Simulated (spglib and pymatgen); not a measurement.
**Rb₄CdCl₆ structure problem**

```
Rb4CdCl6
1.0
    6.25032     3.60862     5.20439
   -6.25032     3.60862     5.20439
    0.00000    -7.21725     5.20439
Rb Cd Cl
8 2 12
Direct
  0.75000   0.75000   0.75000
  0.25000   0.25000   0.25000
  0.25000   0.62640   0.87360
  0.75000   0.37360   0.12640
  0.87360   0.25000   0.62640
  0.12640   0.75000   0.37360
  0.62640   0.87360   0.25000
  0.37360   0.12640   0.75000
  0.50000   0.50000   0.50000
  0.00000   0.00000   0.00000
  0.94110   0.06909   0.28654
  0.05890   0.93091   0.71346
  0.28654   0.94110   0.06909
  0.71346   0.05890   0.93091
  0.06909   0.28654   0.94110
  0.93091   0.71346   0.05890
  0.21346   0.43091   0.55890
  0.78654   0.56909   0.44110
  0.43091   0.55890   0.21346
  0.56909   0.44110   0.78654
  0.55890   0.21346   0.43091
  0.44110   0.78654   0.56909
```

Problem. Give the reciprocal lattice vectors (with 2π) and the volume of the Brillouin zone.

Solution. rows in 1/Å:
```
 0.5026   0.2902   0.4024
-0.5026   0.2902   0.4024
 0.0000  -0.5804   0.4024
```

Zone volume 0.3522 Å⁻³.

Problem. Reduce the Γ-centred 6×6×6 Monkhorst–Pack mesh by symmetry and time reversal: how many points are left?

Solution. 32 of 216.

Structure: Materials Project mp-22930, relaxed with DFT. (spglib and pymatgen; tolerance 0.01 Å.)
